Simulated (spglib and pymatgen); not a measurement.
Space group P2₁/c (No. 14); a = 5.369 Å, b = 5.608 Å, c = 9.355 Å, α = γ = 90.00°, β = 124.63°

```tsv
atom	site	symmetry	x	y	z
Na	4e	1	0.7272	0.0613	0.2462
Na	2d	-1	0.5000	0.0000	0.5000
Co	2a	-1	0.0000	0.0000	0.0000
F	4e	1	0.2368	0.2745	0.0702
F	4e	1	0.1076	0.9476	0.2245
F	4e	1	0.3325	0.8225	0.0516
```

Problem. Compute the powder pattern for neutron radiation (λ = 1.5401 Å).

Solution. Simulated powder pattern, neutron, λ = 1.5401 Å (kinematic, ideal powder, no thermal factors, coherent scattering alone; the 30 strongest lines at most, above 1 %, up to 2θ = 90°):

```json
[
 {"2θ (°)": "37.09", "d (Å)": "2.421", "I/Imax (%)": "71", "hkl": "(-2 1 2)"},
 {"2θ (°)": "38.04", "d (Å)": "2.363", "I/Imax (%)": "58", "hkl": "(-1 2 2)"},
 {"2θ (°)": "38.75", "d (Å)": "2.321", "I/Imax (%)": "100", "hkl": "(102)"},
 {"2θ (°)": "38.96", "d (Å)": "2.309", "I/Imax (%)": "48", "hkl": "(-1 0 4)"},
 {"2θ (°)": "39.02", "d (Å)": "2.306", "I/Imax (%)": "75", "hkl": "(-2 1 3)"},
 {"2θ (°)": "39.73", "d (Å)": "2.266", "I/Imax (%)": "91", "hkl": "(022)"},
 {"2θ (°)": "42.28", "d (Å)": "2.135", "I/Imax (%)": "56", "hkl": "(-1 1 4)"},
 {"2θ (°)": "43.22", "d (Å)": "2.091", "I/Imax (%)": "51", "hkl": "(121)"},
 {"2θ (°)": "43.35", "d (Å)": "2.085", "I/Imax (%)": "27", "hkl": "(-1 2 3)"},
 {"2θ (°)": "46.80", "d (Å)": "1.939", "I/Imax (%)": "98", "hkl": "(-2 2 2)"},
 {"2θ (°)": "47.17", "d (Å)": "1.924", "I/Imax (%)": "46", "hkl": "(004)"},
 {"2θ (°)": "51.19", "d (Å)": "1.782", "I/Imax (%)": "31", "hkl": "(-1 2 4)"},
 {"2θ (°)": "52.69", "d (Å)": "1.735", "I/Imax (%)": "42", "hkl": "(220)"},
 {"2θ (°)": "53.14", "d (Å)": "1.722", "I/Imax (%)": "59", "hkl": "(130)"},
 {"2θ (°)": "55.19", "d (Å)": "1.662", "I/Imax (%)": "32", "hkl": "(-3 1 4)"},
 {"2θ (°)": "58.07", "d (Å)": "1.587", "I/Imax (%)": "42", "hkl": "(024)"},
 {"2θ (°)": "59.05", "d (Å)": "1.563", "I/Imax (%)": "85", "hkl": "(-3 1 1)"},
 {"2θ (°)": "59.20", "d (Å)": "1.559", "I/Imax (%)": "36", "hkl": "(-2 0 6)"},
 {"2θ (°)": "59.37", "d (Å)": "1.555", "I/Imax (%)": "32", "hkl": "(-3 1 5)"},
 {"2θ (°)": "65.52", "d (Å)": "1.423", "I/Imax (%)": "27", "hkl": "(-2 3 4)"},
 {"2θ (°)": "65.90", "d (Å)": "1.416", "I/Imax (%)": "33", "hkl": "(-3 1 6)"},
 {"2θ (°)": "69.18", "d (Å)": "1.357", "I/Imax (%)": "57", "hkl": "(-1 4 1)"},
 {"2θ (°)": "71.73", "d (Å)": "1.314", "I/Imax (%)": "27", "hkl": "(-2 3 5)"},
 {"2θ (°)": "71.96", "d (Å)": "1.311", "I/Imax (%)": "51", "hkl": "(124)"},
 {"2θ (°)": "72.30", "d (Å)": "1.305", "I/Imax (%)": "27", "hkl": "(-4 1 4)"},
 {"2θ (°)": "76.87", "d (Å)": "1.239", "I/Imax (%)": "29", "hkl": "(-4 1 2)"},
 {"2θ (°)": "77.49", "d (Å)": "1.230", "I/Imax (%)": "26", "hkl": "(043)"},
 {"2θ (°)": "79.15", "d (Å)": "1.209", "I/Imax (%)": "33", "hkl": "(223)"},
 {"2θ (°)": "83.27", "d (Å)": "1.159", "I/Imax (%)": "50", "hkl": "(-1 3 6)"},
 {"2θ (°)": "86.88", "d (Å)": "1.120", "I/Imax (%)": "40", "hkl": "(241)"}
]
```

The structure is the DFT-relaxed one (GGA, GGA+U or r2SCAN) of Materials Project entry mp-1210465. Analysis: spglib and pymatgen, 0.01 Å.
